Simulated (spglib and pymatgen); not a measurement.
Ce$_{2}$Fe$_{12}$P$_{7}$ structure problem

```cif
data_Ce2Fe12P7
_chemical_formula_sum 'Ce2 Fe12 P7'
_space_group_name_H-M_alt 'P-6'
_space_group_IT_number 174
_space_group_name_Hall 'P -6'
_cell_length_a 8.98664
_cell_length_b 8.98664
_cell_length_c 3.73569
_cell_angle_alpha 90.000
_cell_angle_beta 90.000
_cell_angle_gamma 120.000
loop_
_atom_site_label
_atom_site_type_symbol
_atom_site_symmetry_multiplicity
_atom_site_Wyckoff_symbol
_atom_site_fract_x
_atom_site_fract_y
_atom_site_fract_z
_atom_site_occupancy
Ce1 Ce 1 a 0.00000 0.00000 0.00000 1
Ce2 Ce 1 d 0.33333 0.66667 0.50000 1
Fe1 Fe 3 j 0.08870 0.39390 0.00000 1
Fe2 Fe 3 j 0.38940 0.20850 0.00000 1
Fe3 Fe 3 k 0.23500 0.28180 0.50000 1
Fe4 Fe 3 k 0.55150 0.12080 0.50000 1
P1 P 3 j 0.07830 0.64280 0.00000 1
P2 P 3 k 0.26480 0.03980 0.50000 1
P3 P 1 e 0.66667 0.33333 0.00000 1
```

Question: Compute the powder pattern for Cu Kα1 radiation (λ = 1.54056 Å).

Answer: Simulated powder pattern, Cu Kα1, λ = 1.54056 Å (kinematic, ideal powder, no thermal factors, no anomalous dispersion; the 30 strongest lines at most, above 1 %, up to 2θ = 90°):

| 2θ (°) | d (Å) | I/Imax (%) | hkl |
|---|---|---|---|
| 19.74 | 4.493 | 2.7 | (1 1 -2 0) |
| 26.44 | 3.368 | 9.5 | (1 0 -1 1) |
| 30.36 | 2.942 | 8.0 | (1 2 -3 0)+(2 1 -3 0) |
| 31.11 | 2.873 | 2.7 | (1 1 -2 1) |
| 33.22 | 2.695 | 5.7 | (2 0 -2 1) |
| 34.55 | 2.594 | 11 | (3 0 -3 0) |
| 38.94 | 2.311 | 100 | (1 2 -3 1)+(2 1 -3 1) |
| 40.10 | 2.247 | 6.7 | (2 2 -4 0) |
| 41.81 | 2.159 | 8.9 | (3 1 -4 0)+(1 3 -4 0) |
| 42.38 | 2.131 | 7.4 | (3 0 -3 1) |
| 46.64 | 1.946 | 11 | (4 0 -4 0) |
| 48.68 | 1.869 | 8.9 | (3 1 -4 1)+(1 3 -4 1) |
| 48.71 | 1.868 | 19 | (0002) |
| 51.12 | 1.785 | 4.3 | (2 3 -5 0)+(3 2 -5 0) |
| 53.94 | 1.698 | 14 | (4 1 -5 0)+(1 4 -5 0) |
| 57.13 | 1.611 | 12 | (2 3 -5 1)+(3 2 -5 1) |
| 58.48 | 1.577 | 2.4 | (1 2 -3 2)+(2 1 -3 2) |
| 61.08 | 1.516 | 4.1 | (3 0 -3 2) |
| 61.90 | 1.498 | 2.7 | (3 3 -6 0) |
| 64.84 | 1.437 | 3.8 | (5 0 -5 1) |
| 64.86 | 1.436 | 3.1 | (2 2 -4 2) |
| 66.10 | 1.412 | 4.3 | (3 1 -4 2)+(1 3 -4 2) |
| 68.51 | 1.369 | 8.0 | (4 2 -6 1)+(2 4 -6 1) |
| 69.73 | 1.347 | 6.2 | (4 0 -4 2) |
| 72.08 | 1.309 | 4.7 | (5 1 -6 1)+(1 5 -6 1) |
| 75.61 | 1.257 | 10 | (4 1 -5 2)+(1 4 -5 2) |
| 79.04 | 1.210 | 3.4 | (4 3 -7 1)+(3 4 -7 1) |
| 84.40 | 1.147 | 9.6 | (1 2 -3 3)+(2 1 -3 3) |
| 85.84 | 1.131 | 5.7 | (1 6 -7 1)+(6 1 -7 1) |
| 86.58 | 1.123 | 2.5 | (4 4 -8 0) |

Coordinates from mp-541196 of the Materials Project (computed, not measured). By spglib and pymatgen, symprec 0.01 Å.
